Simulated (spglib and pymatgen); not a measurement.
Space group Ibam (No. 72); a = 6.2046 Å, b = 11.8567 Å, c = 14.2410 Å, α = β = γ = 90.00°

```
atom  site  symmetry       x       y       z
----  ----  --------  ------  ------  ------
Rb      8j       ..m  0.2637  0.3788  0.0000
Mn      8g       .2.  0.0000  0.2272  0.2500
Mn      4b       222  0.0000  0.5000  0.2500
Se     16k         1  0.2780  0.1328  0.1454
```

Q: With the formal charges Rb +1, Mn +2, Se -2, give the electrostatic site potentials and the Ewald energy per formula unit.

A: Ewald energy -127.03 eV per Rb2Mn3Se4 (-12257 kJ/mol). Potentials: Rb (8j) -8.50 V, Mn (8g) -15.75 V, Mn (4b) -16.71 V, Se (16k) 17.58 V (zero of potential: the cell average). This is the point-charge term alone, without repulsion, polarisation or covalency.

Coordinates from mp-4052 of the Materials Project (computed, not measured). Analysis: spglib and pymatgen, 0.01 Å.
